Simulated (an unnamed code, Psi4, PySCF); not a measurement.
C$_{2}$HO$_{2}$ (SMILES O=[C]C=O), doublet, geometry from GFN2-xTB. Base run: WB97M-V/def2-SVP run with PySCF.

Here is a job for PySCF.
```python
from pyscf import gto, scf, dft

mol = gto.Mole()
mol.atom = '''
    C     0.30015245    0.57654307   -0.00320973
    C    -0.04616333   -0.74099440    0.01074143
    O     0.81661887    1.61515168   -0.00946412
    O    -1.12307586   -1.33031135   -0.00098104
    H     0.92772123   -1.29201474    0.03837103
'''
mol.basis = 'def2-svp'
mol.spin = 1
mol.verbose = 3
mol.build()

mf = dft.UKS(mol)
mf.xc = 'wb97m_v'
mf.kernel()
```

The same geometry, method and basis name were run in the unnamed code and Psi4 and PySCF, at each program's defaults and at the settings that a row names. The base is PySCF at its defaults. Differences at the defaults can come from grids, fitting, cores and function types together.

```
code and settings                                                                             ΔE vs base (mEh)  basis functions      E (Eh)  SCF cycles  dipole (D)
--------------------------------------------------------------------------------------------  ----------------  ---------------  ----------  ----------  ----------
PySCF, defaults (exact integrals, its default grid, spherical functions)                                 0.000               61  -226.93189          13        2.09
Psi4, defaults (density fitting with its default set, its default grid, spherical functions)            -0.012               61  -226.93191          11        2.09
unnamed code, defaults (factorised integrals, its default grid, spherical functions)                           0.004               61  -226.93189           -           -
PySCF, density fitting with def2-universal-jkfit                                                        -0.008               61  -226.93190          13        2.09
PySCF, fine grid                                                                                         0.001               61  -226.93189          13        2.09
Psi4, exact integrals, spherical functions, fine grid                                                    0.001               61  -226.93189          16        2.09
unnamed code, high accuracy                                                                                    0.001               61  -226.93189           -           -
```

Open shells are given as the SCF converged; they aren't shown to be the lowest states, and a large step between rows can be another state.
